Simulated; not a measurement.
## Variants of one calculation on ZrO2 (Pca2_1, 12 atoms in the cell)

```
ZrO2
1.0
    5.20204     0.00000     0.00000
    0.00000     4.99652     0.00000
    0.00000     0.00000     5.02255
Zr O
4 8
Direct
  0.03027   0.73354   0.74906
  0.96973   0.26646   0.24906
  0.46973   0.73354   0.24906
  0.53027   0.26646   0.74906
  0.22988   0.46330   0.50084
  0.77012   0.53670   0.00084
  0.27012   0.46330   0.00084
  0.72988   0.53670   0.50084
  0.36503   0.93264   0.60611
  0.63497   0.06736   0.10611
  0.13497   0.93264   0.10611
  0.86503   0.06736   0.60611
```

Base run A: PBEsol, PAW files made with PBE, self-consistent single point.

Its settings: kpoints.mp_grid.grid = 5 6 5; hamiltonian.xc = pbesol; hamiltonian.pseudopotentials = {kind: paw} (the program's default PAW files); scf.occupations.method = gaussian; scf.occupations.width = 0.05 eV.

The starting cell comes from a database of computed structures (which also holds hypothetical and non-ambient phases and stackings), without a prior relaxation at this level. Its lattice was rescaled by a random factor within 2.5 % of one. In the base run, with a pressure of about 9 GPa the cell is away from its equilibrium volume at this level. The program's pressure includes its estimate of the finite-basis (Pulay) stress.

ΔF is the free energy per atom less that of run A. 

Runs:
- B: scf.occupations.width: 0.05 eV → 0.8 eV
- C: scf.convergence.dr2_threshold: default (1e-07 eV) → 0.001 eV
- D: 2 x 1 x 1 supercell, mesh divided and rounded up; kpoints.mp_grid.grid: 5 6 5 → 3 6 5
- E: crystal.symmetry.detect: default → false
- F: scf.mixing.preconditioner: default (the program chose Resta) → kerker; scf.mixing.q_tf: default → 0.2
- G: scf.mixing.algorithm: default (the program chose MSR1) → broyden; scf.mixing.beta: default → 0.1
- H: scf.eigensolver.kind: default (the program chose band_cg) → davidson

```
run  ΔF (meV/atom)  pressure (GPa)  largest force (eV/Å)  gap on the mesh (eV)  k-points  valence electrons
---  -------------  --------------  --------------------  --------------------  --------  -----------------
A             0.00            8.52                 0.171                 3.996        36                 96
B             0.00            8.52                 0.171                 3.996        36                 96
C             0.02            8.52                 0.178                 3.990        36                 96
D             0.01            8.52                 0.171                 3.995        24                192
E             0.00            8.52                 0.171                 3.996        76                 96
F             0.00            8.52                 0.171                 3.996        36                 96
G             0.00            8.52                 0.171                 3.996        36                 96
H             0.00            8.52                 0.171                 3.995        36                 96
```

Run D against A: The free energy is nearly the same (within 1 meV/atom), the pressure stays at 8.52 GPa, the largest force stays at 0.171 eV/Å and the gap on the mesh moves little (3.996 to 3.995 eV).

Run C against A: The free energy hardly moves (within 1 meV/atom), the pressure stays at 8.52 GPa, the largest force goes from 0.171 to 0.178 eV/Å and the gap on the mesh moves little (3.996 to 3.990 eV).

Keys are those of the program.
